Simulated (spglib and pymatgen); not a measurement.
The cell below is in an arbitrary setting: basis, origin, orientation and order of atoms are not standard.

```
CELL_PARAMETERS angstrom
    -19.18107     0.00000    13.05386
      9.59053     3.47812     0.00000
     -9.59053     3.47812     0.00000
ATOMIC_POSITIONS crystal
  Fe 0.38536 0.14814 0.98403
  Fe 0.38536 0.31354 0.81863
  Fe 0.88536 0.31354 0.81863
  Fe 0.88536 0.14814 0.98403
  Rb 0.05765 0.76036 0.08627
  Rb 0.55765 0.04590 0.37181
  Rb 0.01410 0.83403 0.60064
  Rb 0.75662 0.27405 0.55562
  Rb 0.75662 0.62765 0.20202
  Rb 0.21307 0.41578 0.43085
  Rb 0.25662 0.57655 0.85812
  Rb 0.01410 0.18763 0.24704
  Rb 0.71307 0.70132 0.71639
  Rb 0.51410 0.53153 0.29814
  Rb 0.51410 0.88513 0.94454
  Rb 0.25662 0.93015 0.50452
  S  0.76925 0.81373 0.01460
  S  0.50147 0.34411 0.48422
  S  0.81019 0.36107 0.18190
  S  0.31019 0.95027 0.77110
  S  0.00147 0.34979 0.08622
  S  0.26925 0.41573 0.02028
  S  0.26925 0.11757 0.31844
  S  0.00147 0.64795 0.78806
  S  0.50147 0.04595 0.78238
  S  0.96053 0.10061 0.62076
  S  0.76925 0.11189 0.71644
  S  0.46053 0.51141 0.03156
```

### Question
What is the symmetry of this crystal? Give space group, standard cell and sites.

### Answer
Orthorhombic, point group mmm, Pearson symbol oS56; the primitive cell holds 28 atoms. Sites, in one of the equivalent choices of origin:

Space group Cmce (No. 64); a = 19.1811 Å, b = 6.9562 Å, c = 13.0539 Å, α = β = γ = 90.00°

```
atom  site  symmetry       x       y       z
----  ----  --------  ------  ------  ------
Rb      8f       m..  0.0000  0.1428  0.3277
Rb     16g         1  0.1768  0.3488  0.1287
Fe      8d       2..  0.0827  0.0000  0.0000
S      16g         1  0.3509  0.3481  0.1161
S       8f       m..  0.0000  0.2054  0.0752
```

Coordinates from mp-1193685 of the Materials Project (computed, not measured). (spglib and pymatgen; tolerance 0.01 Å.)
